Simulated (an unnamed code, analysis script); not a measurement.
# FePt (Tetraferroplatinum): magnetic anisotropy by several levels

Aim: the energy of FePt (Tetraferroplatinum) against the direction of its moments, and how it hangs on mesh and method.

Main program and level: unnamed code; PBE, PAW set soft_2.

### 1. The starting structure

It takes space group P4/mmm (No. 123, tetragonal). Conventional cell: a = 2.724 Å, b = 2.724 Å, c = 3.720 Å, α = 90.00°, β = 90.00°, γ = 90.00°. Nearest to Fe lie 8 Pt at 2.68 Å and 4 Fe at 2.72 Å. Nearest to Pt lie 8 Fe at 2.68 Å and 4 Pt at 2.72 Å. Farther neighbours are not listed.

### 2. The collinear state

First a free collinear run, to see which state the typed moments lead to.

The input, input.yaml:

```yaml
crystal:
  lattice:
    - [2.7235, 0.0, 0.0]
    - [0.0, 2.7235, 0.0]
    - [0.0, 0.0, 3.72]
  atoms:
    - { symbol: Fe, position: [0.0, 0.0, 0.0], spin: 2.8 }
    - { symbol: Pt, position: [0.5, 0.5, 0.5] }
magnetization:
  spin_polarized: true
kpoints:
  mp_grid: { grid: [8, 8, 6] }
hamiltonian:
  xc: pbe
scf:
  occupations: { method: fermi_dirac, width: 0.05 }
  max_iter: 120
  convergence: { dr2_threshold: 1.0e-08 }
output:
  write_density: true
  write_potential: true
  elf: true
  volumetric_format: npy
```

Launch:

```bash
dft run input.yaml --threads 2 --pin off --max-ram 5120MiB --backend cpu --events-out ev --progress --plain --runs-dir out
```

Numbers of over 12 decimals in the logs are rounded to 6 here.

What it wrote:

```text
Engine: dft, aarch64-unknown-linux-gnu
Pseudopotentials: kind: paw
Pseudopotential: Fe, paw, valence charge 16, recommended cutoff 420 eV (normal), Fe.paw
Pseudopotential: Pt, paw, valence charge 18, recommended cutoff 420 eV (normal), Pt.paw
Functional definition: PBE
  parameter kappa = 0.804
  parameter beta = 0.066725
  exchange = pbe_x(kappa = kappa, mu = beta*pi^2/3)
  correlation = pbe_c(beta = beta)
Crystal: 2 atoms, lattice volume = 27.593 Å³
Basis set: ecut = 420 eV, 545 PW (Γ)
Bands: 23, of which v1, the nominal top of the filled ones, is band 17 counted from 1 (16 counted from 0)
Symmetry: 16 space group operations
Space group: P4/mmm (ITA 123), of the structure as read, at distance tolerance 3.0e-5 Å
Magnetic group: BNS 123.339 (UNI 999), of the structure as read, at distance tolerance 3.0e-5 Å
k-points: 60 of 384
Non-local potential: Fe, projectors of the file, l = 0: 3, l = 1: 2, l = 2: 3, l = 3: 1
Non-local potential: Pt, projectors of the file, l = 0: 3, l = 1: 2, l = 2: 2, l = 3: 1
PAW form: soft (Blöchl's): semilocal exchange-correlation on the pseudo side does not see the compensation charge
PAW one-centre angular grid: Fe, 590 points (default); XC on 64 Gauss nodes
PAW one-centre angular grid: Pt, 590 points (default); XC on 64 Gauss nodes
Initial density: superposition of atomic densities (chi_scale 0.1, normalization cell)
Starting moments: Σ|m| = 2.8 μB on 1 of 2 sites
Initial wavefunctions: pseudopotential atomic-orbital guess
Functional: x = pbe(κ = 0.804, μ = 0.219515), c = pbe(β = 0.066725)
SCF iter   1: F=—  HF=-17004.114327 eV  |F-HF|=—  |Δ(HF+E_count)|=         —  Δρ=7.30e-2 (↑4.46e-2 ↓7.30e-2)  dr2=4.38e0  dr2_m=1.88e-1  M=3.020 μB ∫|m|=3.083 μB  β_m=0.30  ethr=3.10e-3  ⟨swp⟩=4.8  Hψ=10320  notcnv=0
Mixer restart at iter 1: flushing history
preconditioner: auto → none  [metal: Δε(μ)=0.003 eV  Ē_g=9.238 eV  σ=0.050 eV  W_gap=0.02  n_scr=6 (ndim 8)  ℏωp=30.0 eV  f_vac=0.000  D(μ)=2.15/eV (n_scr^D=28)  sad-step TF]
SCF iter   2: F=—  HF=-17003.922798 eV  |F-HF|=—  |Δ(HF+E_count)|=   1.92e-1  Δρ=5.30e-2 (↑3.05e-2 ↓5.30e-2)  dr2=1.48e0  dr2_m=2.22e-1  M=3.203 μB ∫|m|=3.279 μB  β_m=0.56  ethr=3.10e-3  ⟨swp⟩=2.0  Hψ=4341  notcnv=0  defer=76
SCF iter   3: F=—  HF=-17003.957102 eV  |F-HF|=—  |Δ(HF+E_count)|=   3.43e-2  Δρ=1.09e-2 (↑1.09e-2 ↓9.47e-3)  dr2=7.21e-2  dr2_m=1.58e-2  M=3.306 μB ∫|m|=3.431 μB  β_m=0.62  ethr=3.10e-3  ⟨swp⟩=2.1  Hψ=4366  notcnv=0  defer=76
SCF iter   4: F=—  HF=-17003.980890 eV  |F-HF|=—  |Δ(HF+E_count)|=         —  Δρ=1.20e-2 (↑1.14e-2 ↓1.20e-2)  dr2=1.31e-1  dr2_m=8.61e-4  M=3.355 μB ∫|m|=3.500 μB  β_m=0.62  ethr=2.12e-4  ⟨swp⟩=3.1  Hψ=5914  notcnv=0  defer=77
Mixer restart at iter 4: flushing history
SCF iter   5: F=—  HF=-17004.049305 eV  |F-HF|=—  |Δ(HF+E_count)|=   6.84e-2  Δρ=2.19e-2 (↑2.11e-2 ↓2.19e-2)  dr2=4.83e-1  dr2_m=1.18e-3  M=3.298 μB ∫|m|=3.449 μB  β_m=0.41  ethr=2.12e-4  ⟨swp⟩=3.1  Hψ=6102  notcnv=0  defer=78  recentre
SCF iter   6: F=—  HF=-17003.972777 eV  |F-HF|=—  |Δ(HF+E_count)|=   7.65e-2  Δρ=1.70e-3 (↑1.38e-3 ↓1.70e-3)  dr2=1.17e-3  dr2_m=3.60e-4  M=3.342 μB ∫|m|=3.491 μB  β_m=0.61  ethr=2.12e-4  ⟨swp⟩=3.0  Hψ=6657  notcnv=0  defer=72
SCF iter   7: F=—  HF=-17003.974656 eV  |F-HF|=—  |Δ(HF+E_count)|=   1.88e-3  Δρ=9.77e-4 (↑3.45e-4 ↓9.77e-4)  dr2=2.22e-4  dr2_m=6.53e-5  M=3.342 μB ∫|m|=3.494 μB  β_m=0.64  ethr=3.44e-6  ⟨swp⟩=2.0  Hψ=3865  notcnv=0  defer=73
SCF iter   8: F=—  HF=-17003.974919 eV  |F-HF|=—  |Δ(HF+E_count)|=   2.63e-4  Δρ=2.79e-4 (↑2.79e-4 ↓1.80e-4)  dr2=1.90e-5  dr2_m=1.03e-5  M=3.344 μB ∫|m|=3.498 μB  β_m=0.69  ethr=6.52e-7  ⟨swp⟩=2.4  Hψ=4603  notcnv=0  defer=73
SCF iter   9: F=—  HF=-17003.974915 eV  |F-HF|=—  |Δ(HF+E_count)|=   4.11e-6  Δρ=5.61e-5 (↑2.88e-5 ↓5.61e-5)  dr2=1.94e-7  dr2_m=4.36e-7  M=3.343 μB ∫|m|=3.498 μB  β_m=0.77  ethr=5.57e-8  ⟨swp⟩=2.0  Hψ=3829  notcnv=0  defer=73
SCF iter  10: F=—  HF=-17003.974915 eV  |F-HF|=—  |Δ(HF+E_count)|=   4.86e-8  Δρ=1.95e-5 (↑1.56e-5 ↓1.95e-5)  dr2=4.25e-7  dr2_m=6.80e-9  M=3.343 μB ∫|m|=3.498 μB  β_m=0.85  ethr=5.71e-10  ⟨swp⟩=2.0  Hψ=4495  notcnv=0  defer=73
SCF iter  11: F=—  HF=-17003.974915 eV  |F-HF|=—  |Δ(HF+E_count)|=   6.15e-8  Δρ=4.59e-6 (↑3.22e-6 ↓4.59e-6)  dr2=2.20e-8  dr2_m=4.62e-10  M=3.343 μB ∫|m|=3.498 μB  β_m=0.85  ethr=5.71e-10  ⟨swp⟩=2.0  Hψ=3644  notcnv=0  defer=73
SCF iter  12: F=—  HF=-17003.974915 eV  |F-HF|=—  |Δ(HF+E_count)|=   1.14e-9  Δρ=2.57e-7 (↑2.57e-7 ↓2.46e-7)  dr2=6.86e-11  dr2_m=4.60e-12  M=3.343 μB ∫|m|=3.498 μB  β_m=0.82  ethr=6.47e-11  ⟨swp⟩=2.1  Hψ=3512  notcnv=0  defer=73
SCF iter  13: F=-17003.974915 eV  HF=-17003.974915 eV  |F-HF|=7.28e-12  |Δ(HF+E_count)|=  2.91e-11  Δρ=9.13e-8 (↑6.09e-8 ↓9.13e-8)  dr2=6.32e-12  dr2_m=3.13e-13  M=3.343 μB ∫|m|=3.498 μB  ethr=1.00e-12  ⟨swp⟩=3.5  Hψ=7246  notcnv=0
SCF 1 converged in 13 iterations: F = -17003.974915 eV  dr2 = 6.32e-12
  greatest PAW one-centre occupation: 1.003 electrons in one spin orbital (limit 2), on the Fe atom at site 0 (counted from 0), in its partial waves of l = 1
SCF converged after 13 iterations
Magnetization: 3.3434 μB (18.6717 up, 15.3283 down)
Absolute magnetization: 3.4990 μB (∫|ρ↑−ρ↓|, with the PAW one-centre terms)
Spin contamination: 0.0777 ħ² per cell (⟨S²⟩ above its minimum at these occupations)
Per-site moments (μB) at R_I (Å): [(2.983427, 1.104416), (0.415215, 1.104416)]
Free energy (F): -17003.974915 eV
Harris-Foulkes:  -17003.974915 eV  (|F-HF|=7.28e-12)
Internal energy: -17003.965897 eV  (E = F + TS)
E sigma→0 (E₀):  -17003.970406 eV
Entropy (-TS):   -0.009019 eV (-4.509 meV/atom)
Fermi energy:    20.491547 eV
--- Per-component energies (eV) ---
  E_band       = -367.552455
  E_kinetic    = 984.447272
  E_local      = -3647.911453  (includes V_loc(G=0)·N_el)
  E_nonlocal   = 421.896787
  E_hartree    = 1459.074939
  E_xc         = -379.170660
  E_vxc        = -453.955905  (∫ρ·V_xc dr)
  E_paw        = -10822.129386  (= ΣΔE_a)
  E_vpaw       = -590.180212  (= ΣTr[D̂ρ^β])
  E_aug_tail   = 0.001044  (compensation charges beyond the density's cutoff)
  E_ewald      = -5020.174440
  E_smearing   = -0.009019  (= −TS)
  E_closure    = -0.000000  (closes the sum)
  Σ components = -17003.974915   (vs F -17003.974915, Δ=0.00e0)
--- Band table (eV; the first three rows and the last of 120) ---
  k-point 0 ↑: bands = [... 13 lower, 17.6110, 18.4116, 18.6342, 20.0422, 20.1616, 20.1616, 22.7964, 30.2888, ... 2 higher]
  k-point 1 ↑: bands = [... 13 lower, 17.4590, 18.4682, 18.4714, 19.8447, 19.8447, 19.9739, 21.3123, 32.1618, ... 2 higher]
  k-point 2 ↑: bands = [... 13 lower, 17.6393, 18.0878, 18.5998, 18.9792, 19.1097, 19.1097, 19.8191, 34.7271, ... 2 higher]
  k-point 59 ↓: bands = [... 13 lower, 19.2083, 19.2083, 21.3610, 21.5356, 22.3206, 28.1780, 28.1780, 29.1171, ... 2 higher]
```

Wall time 3.2 s (2 threads of Arm Neoverse V2, shared host); peak memory 0.34 GiB.

Spin moment in the atom's sphere by atom:

```
atom  spin moment in the atom's sphere (μB)
 Fe1                                   2.98
 Pt2                                   0.42
```

Tables count atoms from 1; parts of the log count from 0.

The run ends ferromagnetic, with a net moment of 3.34 μB a cell. With one Fe atom carrying the moment, parallel order of its images is forced by the cell, not found.

Spin density in the ac plane at fractional y = 0.000, with atoms of Fe within 0.2 Å of it.

Ten even steps from '_' (0.0 e/Å³) to '@' (7.8 e/Å³):
```
##++::__________________::++
--::..__________________..::
....______________________..
____________________________
____________________________
____________________________
____________________________
____________________________
____________________________
____________________________
____________________________
____________________________
____________________________
____________________________
____________________________
....______________________..
--::..__________________..::
##++::__________________::++
@@##--..______________..--##
```
Columns run along a (2.7 Å), rows up along c (3.7 Å). Atoms in or near the plane, at fractional coordinates: Fe at (0.00, 0.00).

Valence density in the ac plane at fractional y = 0.000, with atoms of Fe within 0.2 Å of it. It is the smooth field of the valence electrons, not physical close to the nuclei.

Ten steps, logarithmic in the rise over the least value, from '_' (0 e/Å³) to '@' (36 e/Å³):
```
@@%%##++::..______..::++##%%
####**==..__________..==**##
++++--::..__________..::--++
::::....______________....::
____________________________
____________________________
____________________________
____________......__________
____________......__________
____________......__________
____________......__________
____________________________
____________________________
____________________________
::::....______________....::
++++--::..__________..::--++
####**==..__________..==**##
@@%%##++::..______..::++##%%
@@@@##++::..______..::++##@@
```
Columns run along a (2.7 Å), rows up along c (3.7 Å). Atoms in or near the plane, at fractional coordinates: Fe at (0.00, 0.00).

ELF in the ac plane at fractional y = 0.000, with atoms of Fe within 0.2 Å of it. It is the smooth field of the valence electrons, not physical close to the nuclei.

Ten even steps from '0' (0.11) to '9' (0.89):
```
98641011101468
76521012101256
43210022200123
11000122210001
00001222221000
00012222222100
00112222222110
01112222222111
00112222222110
00112222222110
01112222222111
00112222222110
00012222222100
00001222221000
11000122210001
43210022200123
76521012101256
98641011101468
99742011102479
```
Columns run along a (2.7 Å), rows up along c (3.7 Å). Atoms in or near the plane, at fractional coordinates: Fe at (0.00, 0.00).

### 3. Denser mesh

Levels at the Fermi energy are partly filled, so moments and energy differences can hang on the k-mesh, and the state is solved again on a denser one.

input.yaml, the sections that differ from step 2:

```yaml
crystal:
  lattice:
    - [2.7235, 0.0, 0.0]
    - [0.0, 2.7235, 0.0]
    - [0.0, 0.0, 3.72]
  atoms:
    - { symbol: Fe, position: [0.0, 0.0, 0.0], spin: 2.98 }
    - { symbol: Pt, position: [0.5, 0.5, 0.5] }
kpoints:
  mp_grid: { grid: [14, 14, 10] }
basis:
  ecutwfc: 420.0
checkpoint:
  read: start
  write: ck
  compress: false
  write_wavefunctions: false
  write_every: 100000
# magnetization, hamiltonian, scf: as in step 2
# output: removed
```

What it wrote:

```text
[...]
Magnetization: 3.2826 μB (18.6413 up, 15.3587 down)
Absolute magnetization: 3.4553 μB (∫|ρ↑−ρ↓|, with the PAW one-centre terms)
[...]
Per-site moments (μB) at R_I (Å): [(2.959524, 1.104416), (0.386752, 1.104416)]
Free energy (F): -17003.958326 eV
[...]
Internal energy: -17003.947792 eV  (E = F + TS)
E sigma→0 (E₀):  -17003.953059 eV
Entropy (-TS):   -0.010534 eV (-5.267 meV/atom)
Fermi energy:    20.562899 eV
[...]
[key lines of the parts left out:]
SCF converged after 10 iterations
```

Wall time 7.7 s (2 threads); peak memory 0.46 GiB.

Spin moment in the atom's sphere by atom:

```
atom  spin moment in the atom's sphere (μB)
 Fe1                                   2.96
 Pt2                                   0.39
```

The run ends ferromagnetic, with a net moment of 3.28 μB a cell, against 3.34 μB on the first mesh.

The folder named start holds the saved collinear state.

### 4. Moments along [001], mesh 10×10×7

Spin–orbit coupling ties the moments to the lattice. One self-consistent run is made for each direction, alike in all else, and the energies are subtracted.

input.yaml, the sections that differ from step 3:

```yaml
crystal:
  lattice:
    - [2.7235, 0.0, 0.0]
    - [0.0, 2.7235, 0.0]
    - [0.0, 0.0, 3.72]
  atoms:
    - { symbol: Fe, position: [0.0, 0.0, 0.0], spin: 2.96, spin_axis: [0.0, 0.0, 1.0] }
    - { symbol: Pt, position: [0.5, 0.5, 0.5] }
kpoints:
  mp_grid: { grid: [10, 10, 7] }
magnetization:
  noncollinear: true
  spin_orbit: true
output:
  hubbard: { sites: [{ species: Fe, l: d }, { species: Pt, l: d }] }
  write_density: true
  write_potential: true
  elf: true
  volumetric_format: npy
# hamiltonian, scf, basis, checkpoint: as in step 3
```

Launch:

```bash
dft run input.yaml --threads 1 --pin off --max-ram 2560MiB --backend cpu --events-out ev --progress --plain --runs-dir out
```

What it wrote:

```text
Warning: checkpoint.read: spin treatment differs: saved collinear, current noncollinear; the saved charge density seeds this run and the saved magnetisation is carried along the axis that this deck's starting moments share; the saved density holds an absolute magnetisation of 3.5e0 μB; saved orbitals and DFT+U occupations are not carried; the saved PAW projector densities are carried along that axis
[...]
Crystal: 2 atoms, lattice volume = 27.593 Å³
Basis set: ecut = 420 eV, 545 PW (Γ)
Bands: 42, of which v1, the nominal top of the filled ones, is band 34 counted from 1 (33 counted from 0)
Symmetry: 8 space group operations + 8 with time reversal
[...]
k-points: 84 of 700 (time reversal used)
Projection manifold: j_resolved (fully-relativistic pseudo-atomic orbitals)
[...]
SCF iter  10: F=-17038.767785 eV  HF=-17038.767785 eV  |F-HF|=8.80e-10  |Δ(HF+E_count)|=  3.93e-10  Δρ=2.15e-6  dr2=1.10e-9  dr2_m=1.35e-10  ethr=2.94e-11  |M|=3.25e0 ∫|m|=3.42e0 μB  |m|>n=0.0e0 m-floor=0.0e0 τ_xc=2.1e-3 mc-row=0.0e0  ⟨swp⟩=5.1  Hψ=8110  notcnv=0
SCF 1 converged in 10 iterations: F = -17038.767785 eV  dr2 = 1.10e-9
[...]
SCF converged after 10 iterations
Magnetization: |M| = 3.2517 μB,  M = (-0.0000, +0.0000, +3.2517) μB
Absolute magnetization: 3.4224 μB (∫|m|, with the PAW one-centre terms)
  site 0: m = (-0.0000, +0.0000, +2.9296) μB, |m| = 2.9296 μB  (R = 1.10 Å)
  site 1: m = (-0.0000, +0.0000, +0.3838) μB, |m| = 0.3838 μB  (R = 1.10 Å)
Free energy (F): -17038.767785 eV
[...]
Internal energy: -17038.755960 eV  (E = F + TS)
E sigma→0 (E₀):  -17038.761873 eV
Entropy (-TS):   -0.011824 eV (-5.912 meV/atom)
Fermi energy:    20.645568 eV
[...]
--- Band table (eV; the first three rows and the last of 84) ---
  k-point 0: bands = [... 30 lower, 19.9758, 19.9870, 20.1231, 20.5573, 21.2711, 22.2003, 22.3428, 22.4430, ... 4 higher]
  k-point 1: bands = [... 30 lower, 19.7299, 19.8785, 20.0784, 20.3790, 21.0596, 21.5234, 21.9823, 22.0461, ... 4 higher]
  k-point 2: bands = [... 30 lower, 19.3239, 19.5246, 19.6227, 19.8981, 19.9810, 20.1514, 21.1286, 21.4963, ... 4 higher]
  k-point 83: bands = [... 30 lower, 19.5886, 19.6209, 21.1370, 21.4311, 21.5615, 22.3797, 26.1194, 26.8564, ... 4 higher]
--- Occupation matrices: 2 shells (Löwdin-built; ε = 2.00e-2, provisional) ---
  Fe0 d_3D: site group D4h (4/mmm)
  Fe0 d_3D spinor Tr n = 6.7209  λ = 0.266 0.289 0.397 0.418 0.520 0.950 0.953 0.969 0.974 0.986  [z2 1.00 (Eg 1.00) E1/2g(1.00) | xy 1.00 (Eg 1.00) E3/2g(1.00) | xz 0.50 (T2g 1.00) E3/2g(1.00) | xz 0.50 (T2g 1.00) E1/2g(1.00) | x2-y2 1.00 (T2g 1.00) E3/2g(1.00) | 5× z2 0.20 (T2g 0.60) E3/2g(0.60)]
  Pt1 d_5D: site group D4h (4/mmm)
  Pt1 d_5D spinor Tr n = 8.9520  λ = 0.773 0.827 0.846 0.868 0.900 0.904 0.945 0.959 0.962 0.970  [x2-y2 0.95 (T2g 0.96) E3/2g(1.00) | 2× z2 0.46 (T2g 0.54) E1/2g(0.50) | xz 0.46 (T2g 0.92) E1/2g(1.00) | 2× x2-y2 0.44 (T2g 0.57) E3/2g(1.00) | 4× xy 0.27 (Eg 0.52) E1/2g(0.50)]
  Tr n, λ and their labels are of the run-group-symmetrised matrices; stabiliser: 16 of 32 elements of G0×{1,Θ} (closed), max defect 3.6e-15 at τ = 4.2e-3
```

The job ended after 30 s (1 thread; peak memory 0.51 GiB).

It ends ferromagnetic, with 2.93 μB on the largest site. The orbital moment of Fe no. 1 has a size of 0.072 μB.

Orbital moment of the d or f shell by atom:

```
atom  x (μB)  y (μB)  z (μB)    size
 Fe1  0.0000  0.0000  0.0717  0.0717
 Pt2  0.0000  0.0000  0.0622  0.0622
```

### 5. Moments along [100], mesh 10×10×7

input.yaml, the sections that differ from step 4:

```yaml
crystal:
  lattice:
    - [2.7235, 0.0, 0.0]
    - [0.0, 2.7235, 0.0]
    - [0.0, 0.0, 3.72]
  atoms:
    - { symbol: Fe, position: [0.0, 0.0, 0.0], spin: 2.96, spin_axis: [1.0, 0.0, 0.0] }
    - { symbol: Pt, position: [0.5, 0.5, 0.5] }
output:
  hubbard: { sites: [{ species: Fe, l: d }, { species: Pt, l: d }] }
# kpoints, hamiltonian, scf, basis, magnetization, checkpoint: as in step 4
```

What it wrote:

```text
[...]
Crystal: 2 atoms, lattice volume = 27.593 Å³
Basis set: ecut = 420 eV, 545 PW (Γ)
Bands: 42, of which v1, the nominal top of the filled ones, is band 34 counted from 1 (33 counted from 0)
Symmetry: 4 space group operations + 4 with time reversal
[...]
k-points: 144 of 700 (time reversal used)
[...]
--- Occupation matrices: 2 shells (Löwdin-built; ε = 2.00e-2, provisional) ---
  Fe0 d_3D: site group D4h (4/mmm)
[...]
Pt1 d_5D: site group D4h (4/mmm)
  Pt1 d_5D spinor Tr n = 8.9526  λ = 0.774 0.819 0.855 0.873 0.883 0.920 0.943 0.949 0.967 0.969  [x2-y2 0.95 (T2g 0.98) E3/2g(0.99) | z2 0.74 (Eg 0.75) E1/2g(0.94) | 3× xz 0.32 (T2g 0.77) E3/2g(0.76) | xy 0.35 (T2g 0.56) E3/2g(0.65) | 4× xy 0.28 (Eg 0.53) E3/2g(0.50)]
[...]
[key lines of the parts left out:]
SCF converged after 10 iterations
Magnetization: |M| = 3.2549 μB,  M = (+3.2549, -0.0000, +0.0000) μB
Free energy (F): -17038.765296 eV
Fermi energy:    20.636133 eV
```

Elapsed: 48 s, on 1 thread; peak memory 0.6 GiB.

It ends ferromagnetic, with 2.93 μB on the largest site. The orbital moment of Fe no. 1 has a size of 0.074 μB.

For the largest orbital moment of the d or f shell, step 4 gave 0.0717 μB; this run, with direction [100], gives 0.0742 μB (+3 %).

### 6. Moments along [110], mesh 10×10×7

Changes to input.yaml since step 5:

```diff
@@ -6,3 +6,3 @@
   atoms:
-    - { symbol: Fe, position: [0.0, 0.0, 0.0], spin: 2.96, spin_axis: [1.0, 0.0, 0.0] }
+    - { symbol: Fe, position: [0.0, 0.0, 0.0], spin: 2.96, spin_axis: [0.707107, 0.707107, 0.0] }
     - { symbol: Pt, position: [0.5, 0.5, 0.5] }
```

What it wrote:

```text
[...]
Crystal: 2 atoms, lattice volume = 27.593 Å³
Basis set: ecut = 420 eV, 545 PW (Γ)
Bands: 42, of which v1, the nominal top of the filled ones, is band 34 counted from 1 (33 counted from 0)
Symmetry: 4 space group operations + 4 with time reversal
[...]
k-points: 124 of 700 (time reversal used)
[...]
k-point 2: bands = [... 30 lower, 19.2330, 19.4576, 19.7251, 19.8218, 20.0637, 20.0889, 21.1227, 21.5801, ... 4 higher]
  k-point 123: bands = [... 30 lower, 19.5619, 19.6688, 21.1261, 21.4795, 21.5250, 22.3791, 26.3753, 26.4356, ... 4 higher]
--- Occupation matrices: 2 shells (Löwdin-built; ε = 2.00e-2, provisional) ---
  Fe0 d_3D: site group D4h (4/mmm)
[...]
Pt1 d_5D: site group D4h (4/mmm)
[...]
[key lines of the parts left out:]
SCF converged after 10 iterations
Magnetization: |M| = 3.2551 μB,  M = (+2.3017, +2.3017, -0.0000) μB
Free energy (F): -17038.765302 eV
Fermi energy:    20.636450 eV
```

The job ended after 41 s (1 thread; peak memory 0.57 GiB).

It ends ferromagnetic, with 2.93 μB on the largest site. The orbital moment of Fe no. 1 has a size of 0.074 μB.

For the largest orbital moment of the d or f shell, step 4 gave 0.0717 μB; this run, with direction [110], gives 0.0737 μB (+3 %).

(Part 1 of 2 ends here.)

[Logs and program files are shortened in this print: banners, set-up blocks, solver, clock and traceback lines can be left out without a mark of their own.]

[Logs are printed without paths, hosts, clocks, repeated set-up lines and the standing remarks that a program may print on its own settings, such as how far it seeks lower states.]

[Hosts, paths, dates, database ids (printed as entryN), source tags and the programs' standing remarks are cut or masked in the printed files.]
